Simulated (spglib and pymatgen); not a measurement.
Mg2ZnB2Ir5 in P4/mbm

Space group P4/mbm (No. 127); a = b = 9.4907 Å, c = 2.9472 Å, α = β = γ = 90.00°

```
atom  site  symmetry       x       y       z
----  ----  --------  ------  ------  ------
Mg      4g      m.2m  0.1768  0.3232  0.0000
Zn      2a     4/m..  0.0000  0.0000  0.0000
B       4g      m.2m  0.3731  0.1269  0.0000
Ir      8j       m..  0.2156  0.0705  0.5000
Ir      2c      m.mm  0.0000  0.5000  0.5000
```

Do the factor-group analysis of the Γ-point phonons.

Point group 4/mmm, 20 atoms in the primitive cell, 60 modes. Γ = 4A1g + 4A2g + 4B1g + 4B2g + 4Eg + 2A1u + 5A2u + 4B1u + B2u + 12Eu. Acoustic: A2u + Eu. IR active: 4A2u + 11Eu. Raman active: 4A1g + 4B1g + 4B2g + 4Eg. Silent: 4A2g + 2A1u + 4B1u + B2u. (Labels as in phonopy's character tables, standard setting.)

The structure is the DFT-relaxed one (GGA, GGA+U or r2SCAN) of Materials Project entry mp-865031. Analysis: spglib and pymatgen, 0.01 Å.
